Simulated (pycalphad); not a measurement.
CALPHAD calculation (pycalphad, COST 507 light-alloy database (1999)), 1 atm. The data set is of 1999 and partly superseded. Kinetics are ignored, which matters at the lower temperatures.

Problem. How does the equilibrium phase assembly of Al-0.1Zn (at.%) change on cooling from 1100 K to 350 K?

Solution. 
| T (K) | phases above | phases below |
|---|---|---|
| 933.1 | LIQUID | FCC_A1 + LIQUID |
| 932.5 | FCC_A1 + LIQUID | FCC_A1 |
Changes were sought between steps of 25 K, so a narrower field can be missed.

FCC_A1 is fcc.
